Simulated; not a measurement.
Reaction (SMILES): C[Si](N)([CH2-])C -> C[Si](C)(C)[NH-]

Wanted: isomerisation energy (enthalpy at 298 K), in kcal/mol. Terms: no spin-orbit coupling; frozen cores in correlated levels; 6-311+G** with 5d, 6d on Na to Ar; LANL2DZ with its own core potentials from Na on; non-relativistic; no dispersion term unless named; 6-31G* and kin with 6d, 5d where marked. Basis-set limits of correlation are two-point, X^-3; Hartree-Fock from the larger set. [CCSD(T)-MP2]/basis is that difference in the basis named. First-principles rows: single points at B3LYP-D3(BJ) geometries, with unscaled harmonic terms from B3LYP/6-31G* at its own minima. Sets without +, aug- or the D of def2-TZVPD hold no diffuse functions, which anions need.

Coupled cluster is a level with limits of its own, used here on species with T1 under 0.025 (0.045 for open shells) and stable references: RI-MP2/CBS(aug-cc-pV(T+d)Z,aug-cc-pV(Q+d)Z)+[CCSD(T)-MP2]/aug-cc-pV(T+d)Z.

Value to compare with, RI-MP2/CBS(aug-cc-pV(T+d)Z,aug-cc-pV(Q+d)Z)+[CCSD(T)-MP2]/aug-cc-pV(T+d)Z: -12.1 kcal/mol.

```
level             program  isomerisation energy (enthalpy at 298 K) (kcal/mol)  difference
----------------  -------  ---------------------------------------------------  ----------
B3LYP/STO-3G      unnamed                                                -19.5        -7.4
B3LYP/3-21G       unnamed                                                -14.0        -1.9
B3LYP/LANL2DZ     unnamed                                                 -9.8         2.3
B3LYP/6-31G       unnamed                                                -12.7        -0.6
B3LYP/6-31G*      unnamed                                                -18.3        -6.2
B3LYP/6-31+G*     unnamed                                                -13.4        -1.3
B3LYP/6-31G**     unnamed                                                -16.9        -4.8
B3LYP/def2-SVP    unnamed                                                -12.7        -0.6
B3LYP/cc-pVDZ     unnamed                                                -13.3        -1.2
B3LYP/6-311+G**   unnamed                                                -11.5         0.6
B3LYP/def2-TZVPD  unnamed                                                -12.8        -0.7
```

Among the 10 habitual levels, B3LYP/STO-3G lies farthest from RI-MP2/CBS(aug-cc-pV(T+d)Z,aug-cc-pV(Q+d)Z)+[CCSD(T)-MP2]/aug-cc-pV(T+d)Z (-7.4 kcal/mol); 2 of 10 lie above it, and their mean absolute difference is 2.7 kcal/mol, the median 1.6. One case shows no general order.

The sets are all those run for this method; left out are runs that failed, that the program found above a lower state of the same kind, or whose <S^2> lies over 0.5 above the pure value.
